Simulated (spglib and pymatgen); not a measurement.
# Gd₂O₃ in C2/m

Space group C2/m (No. 12); a = 14.137 Å, b = 3.563 Å, c = 8.762 Å, α = 90.00°, β = 100.06°, γ = 90.00°

```tsv
atom	site	symmetry	x	y	z
Gd	4i	m	0.0330	0.0000	0.8133
Gd	4i	m	0.1906	0.5000	0.1379
Gd	4i	m	0.3650	0.0000	0.5121
O	4i	m	0.1282	0.0000	0.2834
O	4i	m	0.3249	0.5000	0.0290
O	4i	m	0.4719	0.0000	0.3436
O	4i	m	0.2053	0.0000	0.6240
O	2b	2/m	0.0000	0.5000	0.0000
```

**Question.** Generate every atomic position in the conventional cell.

**Answer.** 30 atoms, in fractional coordinates:

```json
[
 {"atom": "Gd", "x": "0.0330", "y": "0.0000", "z": "0.8133"},
 {"atom": "Gd", "x": "0.4670", "y": "0.5000", "z": "0.1867"},
 {"atom": "Gd", "x": "0.5330", "y": "0.5000", "z": "0.8133"},
 {"atom": "Gd", "x": "0.9670", "y": "0.0000", "z": "0.1867"},
 {"atom": "Gd", "x": "0.1906", "y": "0.5000", "z": "0.1379"},
 {"atom": "Gd", "x": "0.3094", "y": "0.0000", "z": "0.8621"},
 {"atom": "Gd", "x": "0.6906", "y": "0.0000", "z": "0.1379"},
 {"atom": "Gd", "x": "0.8094", "y": "0.5000", "z": "0.8621"},
 {"atom": "Gd", "x": "0.1350", "y": "0.5000", "z": "0.4879"},
 {"atom": "Gd", "x": "0.3650", "y": "0.0000", "z": "0.5121"},
 {"atom": "Gd", "x": "0.6350", "y": "0.0000", "z": "0.4879"},
 {"atom": "Gd", "x": "0.8650", "y": "0.5000", "z": "0.5121"},
 {"atom": "O", "x": "0.1282", "y": "0.0000", "z": "0.2834"},
 {"atom": "O", "x": "0.3718", "y": "0.5000", "z": "0.7166"},
 {"atom": "O", "x": "0.6282", "y": "0.5000", "z": "0.2834"},
 {"atom": "O", "x": "0.8718", "y": "0.0000", "z": "0.7166"},
 {"atom": "O", "x": "0.1751", "y": "0.0000", "z": "0.9710"},
 {"atom": "O", "x": "0.3249", "y": "0.5000", "z": "0.0290"},
 {"atom": "O", "x": "0.6751", "y": "0.5000", "z": "0.9710"},
 {"atom": "O", "x": "0.8249", "y": "0.0000", "z": "0.0290"},
 {"atom": "O", "x": "0.0281", "y": "0.5000", "z": "0.6564"},
 {"atom": "O", "x": "0.4719", "y": "0.0000", "z": "0.3436"},
 {"atom": "O", "x": "0.5281", "y": "0.0000", "z": "0.6564"},
 {"atom": "O", "x": "0.9719", "y": "0.5000", "z": "0.3436"},
 {"atom": "O", "x": "0.2053", "y": "0.0000", "z": "0.6240"},
 {"atom": "O", "x": "0.2947", "y": "0.5000", "z": "0.3760"},
 {"atom": "O", "x": "0.7053", "y": "0.5000", "z": "0.6240"},
 {"atom": "O", "x": "0.7947", "y": "0.0000", "z": "0.3760"},
 {"atom": "O", "x": "0.0000", "y": "0.5000", "z": "0.0000"},
 {"atom": "O", "x": "0.5000", "y": "0.0000", "z": "0.0000"}
]
```

The structure is the DFT-relaxed one (GGA, GGA+U or r2SCAN) of Materials Project entry mp-643084. Worked out with spglib and pymatgen to 0.01 Å.
